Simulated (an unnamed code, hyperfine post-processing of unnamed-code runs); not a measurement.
# From spin density to shift: 133Cs in Cs2NaTiF6

A spin-polarised calculation (DFT, r2SCAN, plane-wave PAW, default files (PAW set soft_2), collinear spin, scalar-relativistic; the unnamed code) with all Ti moments parallel (S = 0.5 each) puts a spin density ρ↑ − ρ↓ of -0.02552 e/Å³, counted along the moments, at one Cs nucleus (6 Ti through links of 91 to 97° (9) and 168° (3)). Take g = 2, spin-only moments and Θ = 0 K (a pure Curie law); γ/2π of 133Cs is 5.6234 MHz/T.

**Task.** Find the contact field, the hyperfine constant and the contact shift at 320 K and 360 K, supposing that the crystal is a paramagnet with these local moments at both.

1. A spin density ρ_s carries a moment density μB ρ_s, and the contact field is B_c = (2μ₀/3) μB ρ_s. For 1 e/Å³ that is 7.769 T, so B_c = -0.1983 T.

2. With H = A S·I summed over the ions, A = γB_c/(2πS) = 5.6234 × −0.1983 / 0.5 = -2.23 MHz.

3. In a field B0 the paramagnet reaches only a fraction of saturation, M/M_sat = g μB (S + 1) B0 / [3 k_B (T − Θ)]. At 320 K this is 2.0991e-03 per tesla, or 2.46 % at 11.7 T.

4. The shift is that fraction of B_c over B0, so B0 drops out: δ = -0.1983 × 2.0991e-03 × 10⁶ = -416 ppm at 320 K.

5. At 360 K it scales by (320 − Θ)/(360 − Θ) = 0.889, to -370 ppm.

6. The sign says that the spin at the nucleus is opposite to the Ti moments, as where spin polarisation outweighs delocalisation. Over this level and the 2 others of the session's ladder with the same moment and an open gap (any hybrids aside), the field runs from -0.198 to -0.182 T. Orbital and pseudocontact parts are not included.

Wall times in the study that this comes from, which may hold more runs than are used here (unnamed code, Cs2NaTiF6, 30 atoms), all on 4 threads of Intel Xeon Platinum 8259CL at 2.50GHz (Skylake/Cascade Lake), shared host:

| run | level | k-mesh | cutoff | runs | wall time |
| --- | --- | --- | --- | --- | --- |
| relaxation of atoms and fields at the nuclei | r2SCAN, spin-polarised | 4×4×2 | 500 eV | 1 | 7.5 min |
| SCF and fields at the nuclei | r2SCAN, spin-polarised | 5×5×2 | 500 eV | 3 | 1.9 to 3.5 min each |
| SCF and fields at the nuclei | r2SCAN+U, spin-polarised | 5×5×2 | 500 eV | 1 | 2.4 min |
| SCF and fields at the nuclei | PBEsol+U, spin-polarised | 5×5×2 | 420 eV | 1 | 60 s |
| SCF and fields at the nuclei (altered settings) | r2SCAN, spin-polarised | 5×5×2 | 500 eV | 1 | 2.1 min |

[Hosts, paths, dates, database ids (printed as entryN), source tags and the programs' standing remarks are cut or masked in the printed files.]
